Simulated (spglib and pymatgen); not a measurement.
Simulated powder pattern, Fe Kα, λ = 1.93735 Å (kinematic, ideal powder, no thermal factors, no anomalous dispersion; the 14 strongest lines at most, above 1 %, up to 2θ = 90°):

```csv
2θ (°),I/Imax (%)
13.22,24
21.44,16
21.59,24
33.71,39
33.74,16
34.13,16
38.66,100
40.41,45
55.52,12
56.13,18
56.90,28
57.42,29
66.80,9.6
70.88,11
```

Problem. Which structure gives this pattern?
A. Na2Cd(GeS3)2, Cc (No. 9), a = 7.4450 Å, b = 12.8773 Å, c = 11.7450 Å, α = γ = 90.00°, β = 99.05°
B. NaCdSbS3, C2/c (No. 15), a = 8.2363 Å, b = 8.3193 Å, c = 17.2783 Å, α = γ = 90.00°, β = 103.11°
C. Na2YbCdSb2, Pmc2₁ (No. 26), a = 4.7142 Å, b = 9.1865 Å, c = 7.8610 Å, α = β = γ = 90.00°
D. CdSbS2Cl, Pnma (No. 62), a = 9.7426 Å, b = 3.9483 Å, c = 12.7139 Å, α = β = γ = 90.00°

Solution. B, NaCdSbS3, C2/c (No. 15), a = 8.2363 Å, b = 8.3193 Å, c = 17.2783 Å, α = γ = 90.00°, β = 103.11°

Other candidates: CdSbS2Cl, DFT-relaxed, Materials Project mp-557049; Na2YbCdSb2, DFT-relaxed, Materials Project mp-1102129; Na2Cd(GeS3)2, DFT-relaxed, Materials Project mp-1190146.

Coordinates from mp-1191034 of the Materials Project (computed, not measured). Worked out with spglib and pymatgen to 0.01 Å.
